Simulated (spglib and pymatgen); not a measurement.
**CsInCl₃ in Fm-3m**

```cif
data_Cl24Cs8In8
_chemical_formula_sum 'Cs8 In8 Cl24'
_space_group_name_H-M_alt 'Fm-3m'
_space_group_IT_number 225
_space_group_name_Hall '-F 4 2 3'
_cell_length_a 11.02031
_cell_length_b 11.02031
_cell_length_c 11.02031
_cell_angle_alpha 90.000
_cell_angle_beta 90.000
_cell_angle_gamma 90.000
loop_
_atom_site_label
_atom_site_type_symbol
_atom_site_symmetry_multiplicity
_atom_site_Wyckoff_symbol
_atom_site_fract_x
_atom_site_fract_y
_atom_site_fract_z
_atom_site_occupancy
Cs1 Cs 8 c 0.25000 0.25000 0.25000 1
In1 In 4 b 0.50000 0.50000 0.50000 1
In2 In 4 a 0.00000 0.00000 0.00000 1
Cl1 Cl 24 e 0.00000 0.00000 0.23012 1
```

Q: What layers does a cut along (211) meet, and what is the surface unit cell?

A: Surface mesh 7.793 Å × 19.088 Å, angle 90.0°, area 148.74 Å². The stacking repeats (up to a lateral shift) every 2.250 Å. Layers (atoms within 0.1 Å grouped), per mesh:

| layer | height (Å) | atoms | gap to next (Å) |
|---|---|---|---|
| 1 | 0.00 | Cl2 | 0.18 |
| 2 | 0.18 | Cl2 | 0.86 |
| 3 | 1.04 | Cl | 0.18 |
| 4 | 1.21 | Cs2 In2 | 0.18 |
| 5 | 1.39 | Cl | 0.86 |

Structure: Materials Project mp-1112961, relaxed with DFT. By spglib and pymatgen, symprec 0.01 Å.
